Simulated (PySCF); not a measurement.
Gas-phase reaction: 4 InH₃ + 2 InCl₂ + Cl₂ → 6 InH₂Cl

Energies from PySCF (xtb for GFN2), thermal terms from the rigid-rotor harmonic-oscillator model, ideal gas at 1 bar. † marks an energy on the PBE0/def2-TZVP geometry and frequencies; other levels use their own. CCSD(T) freezes the core. Open shells (unrestricted): InCl₂ (multiplicity 2); the rest are closed-shell singlets. GFN2 has no spin-polarisation term. In: scalar-relativistic def2 core potential, no spin-orbit coupling. InH₃, InCl₂, InH₂Cl: computed as isolated molecules; such fragments, hydroxides, amides, oligomers or adducts are transient or little studied in the gas. CCSD(T) isn't extrapolated to the basis-set limit.

```
level                ΔH°(298 K), kJ
-------------------  --------------
CCSD(T)/def2-TZVPP†             ___
GFN2-xTB                       -459
M06-2X/def2-TZVP†              -582
PBE0/def2-QZVP†                -561
ωB97M-V/def2-TZVP†              ___
```

Task: Fill in the missing entries.

Result: 
- CCSD(T)/def2-TZVPP†, ΔH°(298 K), kJ: -584
- ωB97M-V/def2-TZVP†, ΔH°(298 K), kJ: -581
